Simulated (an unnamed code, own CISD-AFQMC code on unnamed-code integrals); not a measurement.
H2Si2, SMILES `[Si]=[SiH2]` (excited triplet) (charge 0, multiplicity 3). This triplet is an excited state, 0.45 eV above the relaxed singlet at the level composite: frozen-core CCSD(T) with HF/cc-pVQZ and the correlation energy extrapolated as X^-3 from cc-pVTZ and cc-pVQZ, plus CCSDT(Q) minus CCSD(T) in cc-pVTZ // B3LYP-D3(BJ)/def2-TZVP (unnamed code).

Z-matrix (Å, degrees):
```
Si
H 1 1.4911
H 1 1.4911 2 105.90
Si 1 2.2838 2 127.06 3 180.00
```
Charge 0, spin multiplicity 3.

Frozen-core energies in cc-pVTZ from the unnamed code at a geometry from B3LYP-D3(BJ)/def2-TZVP; the HF reference has <S^2> = 2.04 and the T1 diagnostic is 0.023.

| level | energy (Ha) |
|---|---|
| HF | -578.95542 |
| MP2 | -579.13928 |
| CCSD | -579.17811 |

Task: Estimate the energies of CCSD(T), CCSDT, phaseless AFQMC, CISD trial (own CISD-AFQMC code on the unnamed code integrals; ±0.23 mHa) and CCSDT(Q), and give each level's difference from CCSDT(Q).

Result: 
| level | energy (Ha) | difference from CCSDT(Q) (mHa) |
|---|---|---|
| MP2 | -579.13928 | 51.13 |
| CCSD | -579.17811 | 12.30 |
| CCSD(T) | -579.18802 | 2.38 |
| CCSDT | -579.18983 | 0.57 |
| phaseless AFQMC, CISD trial (own CISD-AFQMC code on the unnamed code integrals; ±0.23 mHa) | -579.18998 | 0.43 |
| CCSDT(Q) | -579.19041 | 0.00 |
